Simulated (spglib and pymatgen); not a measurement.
```cif
data_F4O16P4Ti4
_chemical_formula_sum 'Ti4 P4 O16 F4'
_space_group_name_H-M_alt 'C2/c'
_space_group_IT_number 15
_space_group_name_Hall '-C 2yc'
_cell_length_a 7.35199
_cell_length_b 7.34941
_cell_length_c 7.42651
_cell_angle_alpha 90.000
_cell_angle_beta 118.468
_cell_angle_gamma 90.000
loop_
_atom_site_label
_atom_site_type_symbol
_atom_site_symmetry_multiplicity
_atom_site_Wyckoff_symbol
_atom_site_fract_x
_atom_site_fract_y
_atom_site_fract_z
_atom_site_occupancy
Ti1 Ti 4 d 0.25000 0.25000 0.50000 1
P1 P 4 e 0.00000 0.11972 0.75000 1
O1 O 8 f 0.16897 0.00352 0.41349 1
O2 O 8 f 0.09738 0.24268 0.65104 1
F1 F 4 e 0.00000 0.33019 0.25000 1
```

Task: What layers does a cut along (100) meet, and what is the surface unit cell?

Result: Surface mesh 7.349 Å × 7.427 Å, angle 90.0°, area 54.58 Å². The stacking repeats (up to a lateral shift) every 3.232 Å. Layers (atoms within 0.1 Å grouped), per mesh:

```
layer  height (Å)  atoms  gap to next (Å)
-----  ----------  -----  ---------------
1            0.00  F2 P2             0.63
2            0.63     O2             0.46
3            1.09     O2             0.52
4            1.62    Ti2             0.52
5            2.14     O2             0.46
6            2.60     O2             0.63
```

Coordinates from mp-1541018 of the Materials Project (computed, not measured). (spglib and pymatgen; tolerance 0.01 Å.)
